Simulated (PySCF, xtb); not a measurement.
CH₄GeO₂, SMILES O=[CH][GeH2][OH]. Other conformers were not sampled.

Harmonic wavenumbers (cm⁻¹) from GFN2-xTB run with xtb at its own minimum, in rising order: 51, 149, 222, 283, 397, 559, 567, 609, 665, 754, 778, 818, 1324, 1755, 1889, 1995, 2666, 3639.

Task: What does B3LYP-D3(BJ)/def2-SVP (PySCF) give at its own minimum? (An estimate is asked for; the answer gives what the named calculation found.)

Result: 53, 122, 185, 308, 404, 600, 649, 693, 786, 844, 870, 908, 1360, 1802, 2111, 2155, 2806, 3847. Paired by order, the mean absolute difference is 84 cm⁻¹ and the zero-point energies are 27.3 and 29.3 kcal/mol.
